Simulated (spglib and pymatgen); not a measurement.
```
CELL_PARAMETERS angstrom
      7.08144     0.00000     0.00000
     -3.54072     6.13271     0.00000
      0.00000     0.00000     5.59028
ATOMIC_POSITIONS crystal
  Tl 0.83248 0.16752 0.75000
  Tl 0.16752 0.83248 0.25000
  Tl 0.66496 0.83248 0.25000
  Tl 0.33504 0.16752 0.75000
  Tl 0.83248 0.66496 0.75000
  Tl 0.16752 0.33504 0.25000
  Pb 0.66667 0.33333 0.25000
  Pb 0.33333 0.66667 0.75000
```

Problem. Give the reciprocal lattice vectors (with 2π) and the volume of the Brillouin zone.

Solution. rows in 1/Å:
```
0.8873  0.5123  0.0000
0.0000  1.0245  0.0000
0.0000  0.0000  1.1239
```

Zone volume 1.022 Å⁻³.

Problem. Reduce the Γ-centred 7×7×8 Monkhorst–Pack mesh by symmetry and time reversal: how many points are left?

Solution. 40 of 392.

Structure: Materials Project mp-983235, relaxed with DFT. (spglib and pymatgen; tolerance 0.01 Å.)
